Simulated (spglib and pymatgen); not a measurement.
## CsHoCoSe3 in Cmcm

```cif
data_Co4Cs4Ho4Se12
_chemical_formula_sum 'Cs4 Ho4 Co4 Se12'
_space_group_name_H-M_alt 'Cmcm'
_space_group_IT_number 63
_space_group_name_Hall '-C 2c 2'
_cell_length_a 4.10803
_cell_length_b 16.25706
_cell_length_c 10.86333
_cell_angle_alpha 90.000
_cell_angle_beta 90.000
_cell_angle_gamma 90.000
loop_
_space_group_symop_operation_xyz
  'x, y, z'
  '-x, -y, -z'
  '-x, -y, z+1/2'
  'x, y, -z+1/2'
  'x, -y, -z'
  '-x, y, z'
  '-x, y, -z+1/2'
  'x, -y, z+1/2'
  'x+1/2, y+1/2, z'
  '-x+1/2, -y+1/2, -z'
  '-x+1/2, -y+1/2, z+1/2'
  'x+1/2, y+1/2, -z+1/2'
  'x+1/2, -y+1/2, -z'
  '-x+1/2, y+1/2, z'
  '-x+1/2, y+1/2, -z+1/2'
  'x+1/2, -y+1/2, z+1/2'
loop_
_atom_site_label
_atom_site_type_symbol
_atom_site_symmetry_multiplicity
_atom_site_Wyckoff_symbol
_atom_site_fract_x
_atom_site_fract_y
_atom_site_fract_z
_atom_site_occupancy
Cs1 Cs 4 c 0.00000 0.25964 0.25000 1
Ho1 Ho 4 a 0.00000 0.00000 0.00000 1
Co1 Co 4 c 0.00000 0.53384 0.25000 1
Se1 Se 4 c 0.00000 0.05289 0.75000 1
Se2 Se 8 f 0.00000 0.61431 0.06519 1
```

**Question.** Describe the stacking of atomic layers parallel to (100) and the surface mesh of an ideal cut.

**Answer.** Surface mesh 10.863 Å × 16.257 Å, angle 90.0°, area 176.61 Å². The stacking repeats (up to a lateral shift) every 2.054 Å. Layers (atoms within 0.1 Å grouped), per mesh:

```csv
layer,height (Å),atoms,formal charge,gap to next (Å)
1,0.00,Co2 Cs2 Ho2 Se6,0,2.05
```

With formal charges Cs +1, Ho +3, Co +2, Se -2: every layer is neutral, Tasker type I (non-polar).

Structure: Materials Project mp-13259, relaxed with DFT. Worked out with spglib and pymatgen to 0.01 Å.
